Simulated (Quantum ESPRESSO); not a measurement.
Field gradients of Cs$_{2}$LiYF$_{6}$ from the PAW reconstruction of the field gradient on a scalar-relativistic PBE ground state (a modified build of Quantum ESPRESSO, JTH datasets), 22.5 Ha, k-mesh 5×5×5 through Γ:

```yaml
crystal:
  lattice:
    - [0.00000, 4.48083, 4.48083]
    - [4.48083, 0.00000, 4.48083]
    - [4.48083, 4.48083, 0.00000]
  atoms:
    - { symbol: Cs, position: [0.25000, 0.25000, 0.25000] }
    - { symbol: Cs, position: [0.75000, 0.75000, 0.75000] }
    - { symbol: Li, position: [0.50000, 0.50000, 0.50000] }
    - { symbol: Y, position: [0.00000, 0.00000, 0.00000] }
    - { symbol: F, position: [0.24672, 0.24672, 0.75328] }
    - { symbol: F, position: [0.75328, 0.75328, 0.24672] }
    - { symbol: F, position: [0.75328, 0.24672, 0.24672] }
    - { symbol: F, position: [0.24672, 0.75328, 0.75328] }
    - { symbol: F, position: [0.24672, 0.75328, 0.24672] }
    - { symbol: F, position: [0.75328, 0.24672, 0.75328] }
```
Geometry: a computed entry of the Materials Project; it was not checked against measured cells. It is Cs2LiYF6 in Fm-3m; whether this form has been observed was not checked. Stability against distortions was not tested. Forces on the atoms reach 0.13 eV/Å at this level. The run has no spin polarisation.

Vzz is the sum of three terms, each taken along its main axis: the smooth valence density, the ions (nucleus and frozen core) with the augmentation charges of all other spheres, and the all-electron minus smooth density in the atom's own sphere. The split hangs on the datasets.  Cores are frozen. Against all-electron runs on small test molecules, this scheme's |Vzz| missed by −6 to +4 % (−29 % in KF) on F.

| site | smooth valence density | ions and other spheres | own sphere | Vzz (a.u.) |
|---|---|---|---|---|
| F (atoms 5, 6, 7, 8, 9, 10) | -0.239 | 0.289 | (withheld) | (withheld) |

Complete the blanks.


- F (atoms 5, 6, 7, 8, 9, 10), own sphere: 0.209
- F (atoms 5, 6, 7, 8, 9, 10), Vzz (a.u.): 0.259
